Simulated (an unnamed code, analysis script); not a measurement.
# Integrating the holding field of a free-standing square Cr monolayer, spacing 2.56 Å

Runs at fixed total moment give both an energy and the field that holds the moment. Check by hand that one is the integral of the other for a free-standing square Cr monolayer, spacing 2.56 Å, and predict a withheld energy.

Calculated with the unnamed code; PBE, PAW set soft_1.

## (1) The structure

The cell holds 1 atom: 1 Cr. Cell: a = 2.560 Å, b = 2.560 Å, c = 14.000 Å, α = 90.0°, β = 90.0°, γ = 90.0°. An idealised lattice of chosen spacing, in vacuum. Vacuum lies along c.

Structure file:

```cif
data_structure
_symmetry_space_group_name_H-M 'P 1'
_symmetry_Int_Tables_number 1
_cell_length_a 2.5600
_cell_length_b 2.5600
_cell_length_c 14.0000
_cell_angle_alpha 90.000
_cell_angle_beta 90.000
_cell_angle_gamma 90.000
_cell_volume 91.75
loop_
_atom_site_label
_atom_site_type_symbol
_atom_site_fract_x
_atom_site_fract_y
_atom_site_fract_z
_atom_site_occupancy
Cr1 Cr 0.00000 0.00000 0.50000 1
```

## (2) One of the runs

input.yaml

```yaml
crystal:
  lattice:
    - [2.56, 0.0, 0.0]
    - [0.0, 2.56, 0.0]
    - [0.0, 0.0, 14.0]
  atoms:
    - { symbol: Cr, position: [0.0, 0.0, 0.5], spin: 0.686 }
magnetization:
  spin_polarized: true
  initial_magnetization: 0.686
  spin_locking: { lock_magnetization: hard }
kpoints:
  mp_grid: { grid: [21, 21, 1] }
hamiltonian:
  xc: pbe
  pseudopotentials: { kind: paw, paw: { folder: soft_1 } }
scf:
  occupations: { method: fermi_dirac, width: 0.05 }
  max_iter: 120
  convergence: { dr2_threshold: 1.0e-08 }
  lower_state_search: "off"
basis:
  ecutwfc: 420.0
```

Launch:

```sh
> dft run input.yaml --threads 1 --pin off --max-ram 2560MiB --backend cpu --events-out ev --progress --plain --runs-dir out
```

Numbers of over 12 decimals in the logs are rounded to 6 here.

Output:

```text
Engine: dft, aarch64-unknown-linux-gnu
Pseudopotentials: kind: paw
Pseudopotential: Cr, paw, valence charge 14, recommended cutoff 420 eV (normal), soft_1/Cr.paw
Functional definition: PBE
  parameter kappa = 0.804
  parameter beta = 0.066725
  exchange = pbe_x(kappa = kappa, mu = beta*pi^2/3)
  correlation = pbe_c(beta = beta)
Crystal: 1 atoms, lattice volume = 91.750 Å³
[...]
E_nonlocal   = 46.290449
  E_hartree    = 3038.005518
  E_xc         = -111.377766
  E_vxc        = -141.319548  (∫ρ·V_xc dr)
  E_paw        = -1221.285663  (= ΣΔE_a)
  E_vpaw       = -274.378115  (= ΣTr[D̂ρ^β])
  E_aug_tail   = 0.000821  (compensation charges beyond the density's cutoff)
  E_ewald      = 1006.886635
  E_smearing   = -0.026277  (= −TS)
  E_closure    = -0.000000  (closes the sum)
  Σ components = -3374.594656   (vs F -3374.594656, Δ=0.00e0)
[key lines of the parts left out:]
SCF converged after 12 iterations
Magnetization: 0.6860 μB (7.3430 up, 6.6570 down)
Free energy (F): -3374.594656 eV
Fermi energy:    -1.492511 (↑ -1.604355, ↓ -1.380668) eV
```

Run time: 8 s. Hardware: 1 thread of Arm Neoverse V2, shared host; peak memory 0.41 GiB.

## (3) The table

The runs differ in the fixed total moment M alone. Energies count from a run without spin. The field is B = (E_F↑ − E_F↓)/2μB.

| M (μB a cell) | E (meV a cell) | B (T) |
| --- | --- | --- |
| 0.686 | -44.20 | -1932 |
| 1.371 | ? | -1960 |
| 2.057 | -203.32 | -2175 |
| 2.743 | -286.04 | -1765 |
| 3.429 | -346.60 | -1333 |
| 4.114 | -345.04 | 1619 |
| 4.8 | -149.30 | 7488 |

Wanted: E at M = 1.371 μB.

## (4) The relation

Moving δN electrons from the down to the up channel costs (E_F↑ − E_F↓) δN and raises M by 2 μB δN, so dE/dM = (E_F↑ − E_F↓)/2μB = B, and one tesla is 0.05788 meV per μB. Between neighbours the trapezoid rule gives ΔE ≈ ½ (B₁ + B₂) ΔM × 0.05788:

| from M | to M | ΔE by the rule (meV) | ΔE of the runs (meV) |
| --- | --- | --- | --- |
| 0.686 | 1.371 | -77.16 | ? |
| 1.371 | 2.057 | -82.10 | ? |
| 2.057 | 2.743 | -78.22 | -82.72 |
| 2.743 | 3.429 | -61.50 | -60.56 |
| 3.429 | 4.114 | 5.68 | 1.55 |
| 4.114 | 4.8 | 180.82 | 195.74 |

So E(1.371) ≈ -44.20 + ½ × (-1932 + -1960) × 0.685 × 0.05788 = -121.4 meV.

## (5) Where the field vanishes

B changes sign from negative to positive between 3.429 and 4.114 μB, a minimum of E. Linear interpolation puts B = 0 at M = 3.429 + 1333 × 0.685 / 2952 = 3.74 μB.

## (6) Results

* predicted energy: -121 meV
* computed energy: -124 meV
* moment at B = 0, by hand and by a free run: 3.74 and 3.76 μB

The rule predicts -121.4 meV, and the run gave -123.6 meV; the trapezoid rule takes B as linear between the points. A free run settled at 3.76 μB, against 3.74 μB by hand. Only parallel starts were used; spin–orbit coupling and spin fluctuations are left out. Energies are free energies at a smearing of 0.05 eV, and with partly filled levels differences shift, at times strongly, as the smearing goes to zero. The cell was taken as built, with atoms unrelaxed. In doubt: the program's search for lower states was switched off, so a lower magnetic state than those reached may exist.

[Logs and program files are shortened in this print: banners, set-up blocks, solver, clock and traceback lines can be left out without a mark of their own.]

[Logs are printed without paths, hosts, clocks, repeated set-up lines and the standing remarks that a program may print on its own settings, such as how far it seeks lower states.]

[Hosts, paths, dates, database ids (printed as entryN), source tags and the programs' standing remarks are cut or masked in the printed files.]
